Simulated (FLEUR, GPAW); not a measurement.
A GPAW input for a self-consistent single point of YbAl2Ga2 (P1, 5 atoms in the cell) (DFT LDA (Perdew-Wang 92), plane waves, GPAW PAW datasets LDA (gpaw-data 1.0.1)):

```python
from ase import Atoms
from ase.units import GPa
from gpaw import GPAW

atoms = Atoms(['Yb', 'Al', 'Al', 'Ga', 'Ga'],
              cell=[[-2.127535, 2.127535, 5.464155],
                    [2.127535, -2.127535, 5.464155],
                    [2.127535, 2.127535, -5.464155]],
              scaled_positions=[[0.000095, -0.010339, -0.009986],
                                [0.753362, 0.243694, 0.492456],
                                [0.272662, 0.768286, 0.533472],
                                [0.594509, 0.614182, -0.009310],
                                [0.379372, 0.384177, -0.006632]],
              pbc=True)

calc = GPAW(mode={'name': 'pw', 'ecut': 800},
            xc='LDA',
            kpts={'size': (4, 4, 5), 'gamma': True},
            occupations={'name': 'fermi-dirac', 'width': 0.1},
            nbands=-11,
            convergence={'density': 1e-05},
            symmetry={'symmorphic': False, 'tolerance': 0.0005},
            maxiter=150)

atoms.calc = calc

energy = atoms.get_potential_energy()
print('Energy (eV):', round(energy, 6))
forces = atoms.get_forces()
print('Forces (eV/Ang):')
print(forces.round(5))
stress = atoms.get_stress()
print('Stress (GPa, Voigt):', (stress / GPa).round(4))
```

Problem. Translate this input to FLEUR.

Solution. This is the input that was run; spellings and numerical settings could be chosen otherwise.

Input of the input generator:

```
Yb(AlGa)2
&input film=f /
-0.3410728993 0.3410728993 0.8759786269
0.3410728993 -0.3410728993 0.8759786269
0.3410728993 0.3410728993 -0.8759786269
11.7876808128
1.0 1.0 1.0

5
70 0.0000950000 -0.0103390000 -0.0099860000
13 0.7533620000 0.2436940000 0.4924560000
13 0.2726620000 0.7682860000 0.5334720000
31 0.5945090000 0.6141820000 -0.0093100000
31 0.3793720000 0.3841770000 -0.0066320000

&comp jspins=1 /
&exco xctyp='vwn' /
&kpt div1=4 div2=4 div3=5 gamma=t /
&end /
```

```xml
<?xml version="1.0" encoding="UTF-8" standalone="no"?>
<fleurInput fleurInputVersion="0.39">
   <comment>
      Yb(AlGa)2                                                                                           
   </comment>
   <calculationSetup>
      <cutoffs Kmax="3.8" Gmax="15.2" GmaxXC="15.2" numbands="0"/>
      <scfLoop itmax="100" minDistance="0.00001" maxIterBroyd="25" imix="Anderson" alpha="0.05" precondParam="0.0" spinf="2.0"/>
      <coreElectrons ctail="T" frcor="F" kcrel="0" coretail_lmax="0"/>
      <xcFunctional name="vwn" relativisticCorrections="F"/>
      <magnetism jspins="1"/>
      <soc l_soc="F" theta="0.0" phi="0.0" spav="F"/>
      <expertModes spex="0" secvar="F"/>
      <geometryOptimization l_f="T" forcealpha="1.0" forcemix="BFGS" epsdisp="0.00001" epsforce="0.00001"/>
      <ldaU l_linMix="F" mixParam="0.05" spinf="1.0"/>
   </calculationSetup>
   <cell>
      <bzIntegration valenceElectrons="56.0" mode="hist" fermiSmearingEnergy="0.00367493">
         <kPointListSelection listName="default-1"/>
         <!-- k-points included here -->
         <xi:include xmlns:xi="http://www.w3.org/2001/XInclude" href="kpts.xml"> </xi:include>
      </bzIntegration>
      <!-- symmetry operations included here -->
      <xi:include xmlns:xi="http://www.w3.org/2001/XInclude" href="sym.xml"> </xi:include>
      <bulkLattice scale="1.0">
         <bravaisMatrix>
            <row-1>   -4.0204584708446767     4.0204584708446767    10.3257564527320191</row-1>
            <row-2>    4.0204584708446767    -4.0204584708446767    10.3257564527320191</row-2>
            <row-3>    4.0204584708446767     4.0204584708446767   -10.3257564527320191</row-3>
         </bravaisMatrix>
      </bulkLattice>
   </cell>
   <atomSpecies>
      <species name="Ytterbium (Yb)" element="Yb" atomicNumber="70">
         <mtSphere radius="2.68" gridPoints="925" logIncrement="0.014"/>
         <atomicCutoffs lmax="10" lnonsphr="8"/>
         <electronConfig flipSpins="F">
            <coreConfig>(1s1/2) (2s1/2) (2p1/2) (2p3/2) (3s1/2) (3p1/2) (3p3/2) (4s1/2) (3d3/2) (3d5/2) (4p1/2) (4p3/2) (4d3/2) (4d5/2)</coreConfig>
            <valenceConfig>(5s1/2) (5p1/2) (5p3/2) (6s1/2) (4f5/2) (4f7/2)</valenceConfig>
         </electronConfig>
         <energyParameters s="6" p="6" d="5" f="4"/>
         <lo type="SCLO" l="0" n="5" eDeriv="0"/>
         <lo type="SCLO" l="1" n="5" eDeriv="0"/>
      </species>
      <species name="Aluminum (Al)" element="Al" atomicNumber="13">
         <mtSphere radius="2.28" gridPoints="787" logIncrement="0.015"/>
         <atomicCutoffs lmax="8" lnonsphr="6"/>
         <electronConfig flipSpins="F">
            <coreConfig>(1s1/2) (2s1/2) (2p1/2) (2p3/2)</coreConfig>
            <valenceConfig>(3s1/2) (3p1/2) (3p3/2)</valenceConfig>
            <stateOccupation state="(3p1/2)" spinUp="0.1666666666667" spinDown="0.1666666666667"/>
            <stateOccupation state="(3p3/2)" spinUp="0.3333333333333" spinDown="0.3333333333333"/>
         </electronConfig>
         <energyParameters s="3" p="3" d="3" f="4"/>
      </species>
      <species name="Gallium (Ga)" element="Ga" atomicNumber="31">
         <mtSphere radius="2.16" gridPoints="745" logIncrement="0.017"/>
         <atomicCutoffs lmax="8" lnonsphr="6"/>
         <electronConfig flipSpins="F">
            <coreConfig>(1s1/2) (2s1/2) (2p1/2) (2p3/2) (3s1/2) (3p1/2) (3p3/2)</coreConfig>
            <valenceConfig>(4s1/2) (3d3/2) (3d5/2) (4p1/2) (4p3/2)</valenceConfig>
            <stateOccupation state="(4p1/2)" spinUp="0.1666666666667" spinDown="0.1666666666667"/>
            <stateOccupation state="(4p3/2)" spinUp="0.3333333333333" spinDown="0.3333333333333"/>
         </electronConfig>
         <energyParameters s="4" p="4" d="3" f="4"/>
         <lo type="HELO" l="2" n="4" eDeriv="0"/>
      </species>
   </atomSpecies>
   <atomGroups>
      <atomGroup species="Ytterbium (Yb)">
         <relPos label="                   1">.0000950000 -.0103390000 -.0099860000</relPos>
         <force calculate="T" relaxXYZ="TTT"/>
      </atomGroup>
      <atomGroup species="Aluminum (Al)">
         <relPos label="                   2">-.2466380000 .2436940000 .4924560000</relPos>
         <force calculate="T" relaxXYZ="TTT"/>
      </atomGroup>
      <atomGroup species="Aluminum (Al)">
         <relPos label="                   3">.2726620000 -.2317140000 -.4665280000</relPos>
         <force calculate="T" relaxXYZ="TTT"/>
      </atomGroup>
      <atomGroup species="Gallium (Ga)">
         <relPos label="                   4">-.4054910000 -.3858180000 -.0093100000</relPos>
         <force calculate="T" relaxXYZ="TTT"/>
      </atomGroup>
      <atomGroup species="Gallium (Ga)">
         <relPos label="                   5">.3793720000 .3841770000 -.0066320000</relPos>
         <force calculate="T" relaxXYZ="TTT"/>
      </atomGroup>
   </atomGroups>
   <output dos="F" band="F" slice="F">
      <checks vchk="F" cdinf="F"/>
      <bandDOS minEnergy="-.5*Htr" maxEnergy="0.5*Htr" sigma="0.015" storeEVData="T"/>
      <vacuumDOS vacdos="F" integ="F" star="F" nstars="0" locx1="0.0" locy1="0.0" locx2="0.0" locy2="0.0" nstm="0" tworkf="0.0"/>
      <unfoldingBand unfoldBand="F" supercellX="1" supercellY="1" supercellZ="1"/>
      <plotting iplot="0" polar="F">
         <plot TwoD="T" vec1="  1.0  0.0  0.0" vec2="  0.0  1.0  0.0" vec3="  0.0  0.0  1.0" zero="  0.0  0.0  0.0" file="plot"/>
      </plotting>
      <chargeDensitySlicing numkpt="0" minEigenval="0.0" maxEigenval="0.0" nnne="0" pallst="F"/>
      <specialOutput eonly="F"/>
      <magneticCircularDichroism mcd="F" energyLo="-10.0" energyUp="0.0"/>
   </output>
  <!-- We include the file relax.xml here to enable relaxations (see documentation) -->
  <xi:include xmlns:xi="http://www.w3.org/2001/XInclude" href="relax.xml"> <xi:fallback/> </xi:include>
</fleurInput>
```

Basis settings and potentials, where a program has them, do not carry over. This input uses DFT, LDA (Vosko-Wilk-Nusair), all-electron FLAPW (FLEUR), scalar-relativistic valence. LDA parametrisations can differ slightly between programs.

The starting cell comes from a database of computed structures (which also holds hypothetical and non-ambient phases and stackings), without a prior relaxation at this level. Its atoms were displaced at random from the sites of space group no. 139.
